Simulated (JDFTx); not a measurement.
An input for a modified build of JDFTx (Fe(110), vacuum; bohr, hartree) and the course of its log:

```
lattice \
  5.4103614838 2.7051807419 0.0000000000 \
  0.0000000000 3.8257032962 0.0000000000 \
  0.0000000000 0.0000000000 41.7629473542
coords-type Lattice
ion Fe 0.5000000000 0.0000000000 -0.1374078050 0
ion Fe 0.0000000000 0.0000000000 -0.0458026020 0
ion Fe 0.5000000000 0.0000000000 0.0458026020 0
ion Fe 0.0000000000 0.0000000000 0.1374078050 0
ion-species pseudo/fe_pbe_v1.5.upf
elec-cutoff 20 100
elec-ex-corr gga-PBE
coulomb-interaction Slab 001
coulomb-truncation-embed 0 0 0
kpoint-folding 12 12 1
elec-smearing Fermi 0.004
elec-n-bands 37
spintype z-spin
elec-initial-magnetization 9.6 no
initial-magnetic-moments Fe 2.4 2.4 2.4 2.4
electronic-scf nIterations 100 energyDiffThreshold 1e-08 mixFraction 0.3
dump-name vac.$VAR
dump End State Ecomponents EigStats BandEigs Forces ElecDensity IonicPositions Fillings Kpoints Dtot
```

```
[one cycle in 5 is shown, and the last three; fluid-solver lines are left out]
	FillingsUpdate:  mu: -0.234501642  nElectrons: 64.000000  magneticMoment: [ Abs: 9.47115  Tot: +9.15301 ]
SCF: Cycle:  0   F: -479.583056180794756   dF: +1.748e+01   |Residual|: 1.924e+00   |deigs|: 1.815e-02
	FillingsUpdate:  mu: -0.261598674  nElectrons: 64.000000  magneticMoment: [ Abs: 8.88610  Tot: +8.47244 ]
SCF: Cycle:  5   F: -472.073977478413951   dF: +3.730e+00   |Residual|: 2.312e+00   |deigs|: 1.353e-02
	FillingsUpdate:  mu: -0.287592212  nElectrons: 64.000000  magneticMoment: [ Abs: 8.50290  Tot: +7.28864 ]
SCF: Cycle: 10   F: -492.603519551272313   dF: -4.444e+00   |Residual|: 1.048e+00   |deigs|: 1.612e-02
	FillingsUpdate:  mu: -0.226354112  nElectrons: 64.000000  magneticMoment: [ Abs: 9.06698  Tot: +5.93694 ]
SCF: Cycle: 15   F: -496.116809735194806   dF: +3.537e-01   |Residual|: 5.681e-01   |deigs|: 1.256e-02
	FillingsUpdate:  mu: -0.244209181  nElectrons: 64.000000  magneticMoment: [ Abs: 7.43069  Tot: +6.04634 ]
SCF: Cycle: 20   F: -497.291272340630371   dF: -3.858e-02   |Residual|: 1.805e-01   |deigs|: 1.611e-02
	FillingsUpdate:  mu: -0.242398886  nElectrons: 64.000000  magneticMoment: [ Abs: 6.22234  Tot: +5.50196 ]
SCF: Cycle: 25   F: -497.445071973000893   dF: +5.889e-05   |Residual|: 2.115e-02   |deigs|: 1.656e-03
	FillingsUpdate:  mu: -0.216638882  nElectrons: 64.000000  magneticMoment: [ Abs: 6.18664  Tot: +5.24732 ]
SCF: Cycle: 30   F: -497.445872739884692   dF: +9.097e-05   |Residual|: 6.955e-03   |deigs|: 7.260e-03
	FillingsUpdate:  mu: -0.207799718  nElectrons: 64.000000  magneticMoment: [ Abs: 6.17394  Tot: +5.23611 ]
SCF: Cycle: 35   F: -497.445963816373080   dF: +1.079e-04   |Residual|: 3.334e-03   |deigs|: 2.283e-03
	FillingsUpdate:  mu: -0.189894515  nElectrons: 64.000000  magneticMoment: [ Abs: 6.19602  Tot: +5.22161 ]
SCF: Cycle: 40   F: -497.446150028712395   dF: -1.035e-05   |Residual|: 1.851e-03   |deigs|: 4.025e-03
	FillingsUpdate:  mu: -0.177930348  nElectrons: 64.000000  magneticMoment: [ Abs: 6.20723  Tot: +5.21424 ]
SCF: Cycle: 45   F: -497.446235349832989   dF: -1.417e-05   |Residual|: 8.803e-04   |deigs|: 1.019e-03
	FillingsUpdate:  mu: -0.175760718  nElectrons: 64.000000  magneticMoment: [ Abs: 6.23292  Tot: +5.20682 ]
SCF: Cycle: 50   F: -497.446276139366375   dF: -5.870e-06   |Residual|: 3.709e-04   |deigs|: 7.813e-04
	FillingsUpdate:  mu: -0.175297728  nElectrons: 64.000000  magneticMoment: [ Abs: 6.23689  Tot: +5.20491 ]
SCF: Cycle: 55   F: -497.446292638958312   dF: -3.905e-06   |Residual|: 9.481e-04   |deigs|: 1.158e-04
	FillingsUpdate:  mu: -0.175476826  nElectrons: 64.000000  magneticMoment: [ Abs: 6.23779  Tot: +5.20508 ]
SCF: Cycle: 60   F: -497.446306873538106   dF: -2.132e-06   |Residual|: 1.864e-03   |deigs|: 2.637e-04
	FillingsUpdate:  mu: -0.174400343  nElectrons: 64.000000  magneticMoment: [ Abs: 6.23434  Tot: +5.20403 ]
SCF: Cycle: 65   F: -497.446327739835226   dF: -8.101e-06   |Residual|: 3.671e-03   |deigs|: 7.914e-04
	FillingsUpdate:  mu: -0.175344431  nElectrons: 64.000000  magneticMoment: [ Abs: 6.23567  Tot: +5.20398 ]
SCF: Cycle: 70   F: -497.446346473192364   dF: -4.519e-06   |Residual|: 5.205e-03   |deigs|: 1.055e-04
	FillingsUpdate:  mu: -0.174578732  nElectrons: 64.000000  magneticMoment: [ Abs: 6.24637  Tot: +5.20229 ]
SCF: Cycle: 75   F: -497.446369273266839   dF: -4.766e-06   |Residual|: 5.686e-03   |deigs|: 1.236e-03
	FillingsUpdate:  mu: -0.173887931  nElectrons: 64.000000  magneticMoment: [ Abs: 6.23177  Tot: +5.19666 ]
SCF: Cycle: 80   F: -497.446402501291402   dF: -5.251e-06   |Residual|: 8.606e-03   |deigs|: 3.512e-04
	FillingsUpdate:  mu: -0.175922752  nElectrons: 64.000000  magneticMoment: [ Abs: 6.29551  Tot: +5.17671 ]
SCF: Cycle: 85   F: -497.446447081363488   dF: -9.380e-07   |Residual|: 1.182e-03   |deigs|: 2.073e-03
	FillingsUpdate:  mu: -0.175197529  nElectrons: 64.000000  magneticMoment: [ Abs: 6.30918  Tot: +5.17137 ]
SCF: Cycle: 90   F: -497.446465974138221   dF: -6.797e-07   |Residual|: 3.252e-04   |deigs|: 2.220e-04
	FillingsUpdate:  mu: -0.175214934  nElectrons: 64.000000  magneticMoment: [ Abs: 6.31479  Tot: +5.17014 ]
SCF: Cycle: 95   F: -497.446477492422844   dF: -1.616e-06   |Residual|: 4.383e-04   |deigs|: 2.231e-05
	FillingsUpdate:  mu: -0.175192050  nElectrons: 64.000000  magneticMoment: [ Abs: 6.31296  Tot: +5.16968 ]
SCF: Cycle: 97   F: -497.446479353981545   dF: -9.573e-07   |Residual|: 7.744e-04   |deigs|: 1.900e-05
	FillingsUpdate:  mu: -0.175258691  nElectrons: 64.000000  magneticMoment: [ Abs: 6.31274  Tot: +5.17009 ]
SCF: Cycle: 98   F: -497.446480141916936   dF: -7.879e-07   |Residual|: 8.750e-04   |deigs|: 6.762e-05
	FillingsUpdate:  mu: -0.175243505  nElectrons: 64.000000  magneticMoment: [ Abs: 6.31276  Tot: +5.16996 ]
SCF: Cycle: 99   F: -497.446480884556593   dF: -7.426e-07   |Residual|: 9.309e-04   |deigs|: 1.597e-05
SCF: None of the convergence criteria satisfied after 100 iterations.
IonicMinimize: Iter:   0  F: -497.446480884556593  |grad|_K:  0.000e+00
IonicMinimize: Converged (|grad|_K<1.000000e-04).
```

This run gave no converged result. The loop ran out of cycles short of its threshold. It has stalled and not diverged: the last ten energies span 1e-05 Ha, so the total is near its end, but levels, forces and charges aren't shown converged.
